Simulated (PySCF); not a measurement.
SMILES CN(C)[SiH2]/C=C/[SiH3] (C4H13NSi2) at its GFN2-xTB optimised geometry (Å):

```
20

Si    -1.9857     2.6066    -0.7570
C     -1.4523     0.8036    -0.7584
C     -0.4939     0.2768     0.0000
Si     0.0215    -1.5325     0.0000
N      1.7433    -1.5325     0.0000
C      2.5014    -0.6332    -0.8340
C      2.4836    -2.7221     0.3304
H     -1.2516     3.3394     0.2763
H     -1.7028     3.1971    -2.0701
H     -3.4263     2.6881    -0.4984
H     -1.9716     0.1433    -1.4454
H      0.0230     0.9335     0.6918
H     -0.3599    -2.2123     1.2436
H     -0.6248    -2.2119    -1.1409
H      3.4263    -0.3456    -0.3243
H      1.9173     0.2615    -1.0355
H      2.7726    -1.0952    -1.7918
H      2.7239    -3.3159    -0.5607
H      3.4236    -2.4513     0.8202
H      1.8999    -3.3394     1.0077
```

Method: B3LYP/def2-SVP (PySCF).

Map of the deformation density (molecule minus spherical neutral atoms) (e/bohr³) on the plane z = 0.8 Å:

```
|.............................|
|.............................|
|.............................|
|.............................|
|.............................|
|.............................|
|.............................|
|.............................|
|........ ....................|
|.............................|
|...........     .............|
|........... ..: .............|
|........... .=*..............|
|...........  :-. ............|
|...........   .  ............|
|...............  ............|
|..............   ............|
|........... ..  .:::.  ......|
|.............-: ..::   ......|
|............-*+.   . .:. ....|
|............:+=.     -%= ....|
|.............:..  .===#-.....|
|................  -@*........|
|...................=-   .....|
|.....................  ......|
|.............................|
|.............................|
|.............................|
|.............................|
```
Scale: ten equal steps from -0.017 (start of ' ') to 0.099 (end of '@'), in the order ' .:-=+*#%@'; x runs from -5.50 to 5.50, y from -5.50 (bottom) to 5.50 (top).
